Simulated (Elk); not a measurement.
```yaml
crystal:
  lattice:
    - [0.00000, 3.58080, 3.58080]
    - [3.58080, 0.00000, 3.58080]
    - [3.58080, 3.58080, 0.00000]
  atoms:
    - { symbol: Hg, position: [0.00000, 0.00000, 0.00000] }
    - { symbol: I, position: [0.25000, 0.25000, 0.25000] }
    - { symbol: I, position: [0.75000, 0.75000, 0.75000] }
```

Computed with PBE, all-electron FP-LAPW, Elk's shipped species files, APW+lo basis with extra local orbitals (Elk).

The set-up and first iterations of an Elk log for HgI2 (Fm-3m, 3 atoms in the cell):

```
│ Elk code version 10.2.4 │

All units are atomic (Hartree, Bohr, etc.)

│ Ground-state run starting from atomic densities │

Lattice vectors :
   0.000000000       6.766731307       6.766731307
   6.766731307       0.000000000       6.766731307
   6.766731307       6.766731307       0.000000000

Unit cell volume      :    619.6790178
Brillouin zone volume :   0.4002882239

Muffin-tin inner radius fraction :   0.1000000000E-01

Nuclei treated as point charges

Species :    1 (Hg)
 parameters loaded from : Hg.in
 name : mercury
 nuclear charge    :   -80.00000000
 electronic charge :    80.00000000
 atomic mass :    365653.2012
 muffin-tin radius :    2.800000000
 number of radial points in muffin-tin :    697
 atomic positions (lattice), magnetic fields (Cartesian) :
   1 :   0.00000000  0.00000000  0.00000000    0.00000000  0.00000000  0.00000000

Species :    2 (I)
 parameters loaded from : I.in
 name : iodine
   [... lines left out ...]
Maximum (1/2)|G+k|²                   :    4.500000000
Maximum |G| for potential and density :    14.00000000
 potential will be trimmed for |G| > 2 gkmax
Constant for pseudocharge density :   10
Radial integration step length :    4

G-vector grid sizes :     45    45    45
Number of G-vectors :    28763

Maximum angular momentum used for
 APW functions                      :    8
 outer part of muffin-tin           :    6
 inner part of muffin-tin           :    2

Total nuclear charge    :   -186.0000000
Total core charge       :    134.0000000
Total valence charge    :    52.00000000
Total excess charge     :    0.000000000
Total electronic charge :    186.0000000

Effective Wigner radius, rₛ :   0.9265205990

Number of empty states         :   12
Total number of valence states :   38
Total number of core states    :  134

Conduction state local-orbitals added automatically
Total number of local-orbitals :  242

Exchange-correlation functional :     20     0     0
 Perdew-Burke-Ernzerhof, Phys. Rev. Lett. 77, 3865 (1996)
 gradient requirement :    1
 generalised gradient approximation (GGA)

Smearing type :    1
 Methfessel-Paxton order 1, Phys. Rev. B 40, 3616 (1989)
Smearing width :   0.3674930000E-02
Effective electronic temperature (K) :    1160.451112

Mixing type :    3
 Broyden mixing, J. Phys. A: Math. Gen. 17, L317 (1984)

Kohn-Sham potential initialised from atomic data
│ Self-consistent loop started │
│ Loop number : 1 │
 total energy                :     -33918.3206196
│ Loop number : 2 │
 total energy                :     -33918.3897532
RMS change in Kohn-Sham potential (target) :   0.2313479814     (  0.1000000000E-05)
Absolute change in total energy (target)   :   0.6913359182E-01 (  0.1000000000E-03)
│ Loop number : 3 │
 total energy                :     -33917.0197091
RMS change in Kohn-Sham potential (target) :   0.2163381418     (  0.1000000000E-05)
Absolute change in total energy (target)   :    1.352760705     (  0.1000000000E-03)
│ Loop number : 4 │
 total energy                :     -33925.0155035
RMS change in Kohn-Sham potential (target) :   0.1464223203     (  0.1000000000E-05)
Absolute change in total energy (target)   :    7.657604259     (  0.1000000000E-03)
│ Loop number : 5 │
 total energy                :     -33917.4869205
RMS change in Kohn-Sham potential (target) :   0.7696596667E-01 (  0.1000000000E-05)
Absolute change in total energy (target)   :    5.614181995     (  0.1000000000E-03)
│ Loop number : 6 │
 total energy                :     -33894.7578069
RMS change in Kohn-Sham potential (target) :   0.1882426812     (  0.1000000000E-05)
Absolute change in total energy (target)   :    24.13265903     (  0.1000000000E-03)
│ Loop number : 7 │
 total energy                :     -33909.5728156
RMS change in Kohn-Sham potential (target) :   0.1340715112     (  0.1000000000E-05)
   [... lines left out ...]
```

Task: How does the run end?

Result: The run ended unconverged in one of its stages. It gives no final result for the task that was set. The log goes on:

```
 total energy                :     -33908.3756304
RMS change in Kohn-Sham potential (target) :   0.1133109277     (  0.1000000000E-05)
   [... lines left out ...]
RMS change in Kohn-Sham potential (target) :   0.1132999449     (  0.1000000000E-05)
Absolute change in total energy (target)   :    15.68267395     (  0.1000000000E-03)
│ Loop number : 98 │
 total energy                :     -33905.0564301
RMS change in Kohn-Sham potential (target) :   0.6856968493E-01 (  0.1000000000E-05)
Absolute change in total energy (target)   :   0.6024300040     (  0.1000000000E-03)
│ Loop number : 99 │
 total energy                :     -33888.6226753
RMS change in Kohn-Sham potential (target) :   0.1560726975     (  0.1000000000E-05)
Absolute change in total energy (target)   :    16.28314731     (  0.1000000000E-03)
│ Loop number : 100 │
Reached self-consistent loops maximum

Energies :
 Fermi                       :     0.164756673419
 total energy                :     -33908.3728936

Density of states at Fermi energy :    1290.911985
 (states/Hartree/unit cell)

Estimated indirect band gap :   0.1452489892
 from k-point      1 to k-point      1
Estimated direct band gap   :   0.1452489892
 at k-point      1

Charges :
 core                        :    134.0000000
 valence                     :    52.00000000
 interstitial                :    4.940175724
 muffin-tins (core leakage)
  species :    1 (Hg)
   atom    1                 :    79.48408964     (  0.7307322904E-04)
  species :    2 (I)
   atom    1                 :    50.78786732     (  0.2045916646E-03)
   atom    2                 :    50.78786732     (  0.2045916646E-03)
 total in muffin-tins        :    181.0598243
 total calculated charge     :    185.9917852
 total charge                :    186.0000000
 error                       :   0.8214773029E-02

│ Self-consistent loop stopped │
```

The starting cell was generated: these elements placed on a structure prototype, without a prior relaxation; it need not be a known phase or ordering of this composition. Spin-orbit coupling is off. Values depend on the basis (sphere radii, cutoffs, local orbitals), which need not be converged.

The run was DFT, PBE, all-electron FP-LAPW, Elk's shipped species files, APW+lo basis with extra local orbitals. Main settings of its input:

- xctype: 20
- rgkmax: 8
- stype: 1
- swidth: 0.00367493 Ha
- ngridk: 1 1 1
- gmaxvr: 14 1/bohr
- nxlo: 2
- lorbcnd: true
- lmaxi: 2
- maxscl: 100
